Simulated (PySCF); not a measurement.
Gas-phase reaction: GaNH₂ ⇌ GaH + N + H

Computed with PySCF (xtb for GFN2) and rigid-rotor harmonic-oscillator thermochemistry at 1 bar. † marks an energy on the PBE0/def2-TZVP geometry and frequencies; other levels use their own. MP2 and CCSD(T) freeze the core. 6-31G* has spherical d functions here. Open shells (unrestricted): N (multiplicity 4), H (multiplicity 2); the rest are closed-shell singlets. GFN2 has no spin-polarisation term. B3LYP is the form with VWN-RPA correlation. Ga: all electrons, no relativistic terms. GaNH₂, GaH: computed as isolated molecules; such fragments, hydroxides, amides, oligomers or adducts are transient or little studied in the gas. MP2 isn't extrapolated to the basis-set limit. CCSD(T) isn't extrapolated to the basis-set limit.

```csv
level,"ΔH°(298 K), kJ"
B3LYP/6-31G*,778
CCSD(T)/def2-TZVPP†,776
GFN2-xTB,1181
HF/def2-TZVP†,…
MP2/def2-TZVPP†,804
PBE/def2-SVP,…
PBE0/def2-QZVP†,811
PBE0/def2-SVP†,799
PBE0/def2-TZVP,…
ωB97M-V/def2-TZVP†,809
ωB97X-V/def2-TZVP†,…
```

Task: Some entries are withheld; supply them.

Result: 
- HF/def2-TZVP†, ΔH°(298 K), kJ: 477
- PBE/def2-SVP, ΔH°(298 K), kJ: 837
- PBE0/def2-TZVP, ΔH°(298 K), kJ: 804
- ωB97X-V/def2-TZVP†, ΔH°(298 K), kJ: 809
